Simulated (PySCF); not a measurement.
Gas-phase reaction: 6 SiH2F → SiH4 + 2 SiHF3 + c-Si3H6

Method: PySCF energies (xtb for GFN2) plus ideal-gas RRHO corrections (1 bar). † marks an energy on the PBE0/def2-TZVP geometry and frequencies; other levels use their own. CCSD(T) freezes the core. Open shells (unrestricted): SiH2F (multiplicity 2); the rest are closed-shell singlets. GFN2 has no spin-polarisation term. B3LYP is the form with VWN-RPA correlation. SiH2F, c-Si3H6: computed as isolated molecules; such fragments, hydroxides, amides, oligomers or adducts are transient or little studied in the gas. CCSD(T) isn't extrapolated to the basis-set limit.

B3LYP/def2-TZVP† gives ΔH°(298 K) = -924 kJ.

Q: What do GFN2-xTB, LDA/def2-TZVP†, CCSD(T)/def2-TZVPP† give?

A: GFN2-xTB: -758 kJ; LDA/def2-TZVP†: -1093 kJ; CCSD(T)/def2-TZVPP†: -1008 kJ. For scale, ΔH°(298 K) is -924 kJ at this level, -1026 kJ at ωB97M-V/def2-TZVP†, and runs from -1093 to -727 kJ over the 20 levels computed.
